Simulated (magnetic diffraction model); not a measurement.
**Moment size from magnetic intensity in YbMg**

Space group Pm-3m (no. 221), a = 3.7780 Å.

| site | atom | x | y | z |
| --- | --- | --- | --- | --- |
| 1b | Yb | 1/2 | 1/2 | 1/2 |
| 1a | Mg | 0 | 0 | 0 |

This is a made-up structure (elements placed in a structure type, unrelaxed), so the numbers test the method and describe no known phase.

Only Yb is taken to order (form factors of Yb3+); orders and moment sizes are assumed, and not adapted to the symmetry. Radiation: neutrons of λ = 4.2 Å, 1.5° to 80°; isotropic B of 0.47 Å² (Yb) and 0.77 Å² (Mg). Simulated constant-wavelength pattern: nuclear and magnetic terms add, the magnetic one as |2.695 fm × Σ f S⊥ exp(2πi Q·r) exp(−B s²)|², summed over all Q at one angle with the factor 1/(sin²θ cos θ). For a modulated order the moment at position r is S exp(−2πi k·r) + c.c., with S = m/2 for a sine wave of amplitude m and S = m(u + iv)/2 for moments turning in a plane, u and v being orthogonal unit vectors in it; the phase factor of the sum at Q = H + k is then exp(2πi H·r). Free-ion form factors, Sears's scattering lengths of 1992, no absorption; a label names one of the reflections at its angle. The strongest nuclear line in the range is 100, and lines under 0.2 are left out.

In a first state the assumed order is k = (0 0 1/3), moments turning in the plane of [100] and [010], 2.7 μB on Yb, with this pattern:

| 2θ (°) | index | nuclear | magnetic |
| --- | --- | --- | --- |
| 21.36 | (0 0 1/3) | 0.0 | 134.1 |
| 43.50 | (0 0 2/3) | 0.0 | 33.9 |
| 67.54 | (1 0 0) | 100.0 | 0.0 |
| 71.74 | (1 0 1/3) | 0.0 | 31.4 |

**Question.** Nearer the ordering temperature the line at 21.36° has total intensity 96.4 on the same scale, and all moments have shrunk alike. How large is the Yb moment?

The nuclear part, 0.0, stays, so the magnetic part is 96.4 against 134.1. It goes as m², so m = 2.7 × √(96.4/134.1) = 2.29 μB; the value used was 2.29 μB.
